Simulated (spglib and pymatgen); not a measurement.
```cif
data_GaNi6Ta
_chemical_formula_sum 'Ta1 Ga1 Ni6'
_space_group_name_H-M_alt 'P4/mmm'
_space_group_IT_number 123
_space_group_name_Hall '-P 4 2'
_cell_length_a 3.59595
_cell_length_b 3.59595
_cell_length_c 7.13088
_cell_angle_alpha 90.000
_cell_angle_beta 90.000
_cell_angle_gamma 90.000
loop_
_atom_site_label
_atom_site_type_symbol
_atom_site_symmetry_multiplicity
_atom_site_Wyckoff_symbol
_atom_site_fract_x
_atom_site_fract_y
_atom_site_fract_z
_atom_site_occupancy
Ta1 Ta 1 b 0.00000 0.00000 0.50000 1
Ga1 Ga 1 a 0.00000 0.00000 0.00000 1
Ni1 Ni 1 c 0.50000 0.50000 0.00000 1
Ni2 Ni 1 d 0.50000 0.50000 0.50000 1
Ni3 Ni 4 i 0.00000 0.50000 0.24671 1
```

Q: Decompose the zone-centre vibrations into irreducible representations and say which are IR or Raman active.

A: Point group 4/mmm, 8 atoms in the primitive cell, 24 modes. Γ = A1g + B1g + 2Eg + 5A2u + B2u + 6Eu. Acoustic: A2u + Eu. IR active: 4A2u + 5Eu. Raman active: A1g + B1g + 2Eg. Silent: B2u. (Labels as in phonopy's character tables, standard setting.)

Coordinates from mp-1217921 of the Materials Project (computed, not measured). Analysis: spglib and pymatgen, 0.01 Å.
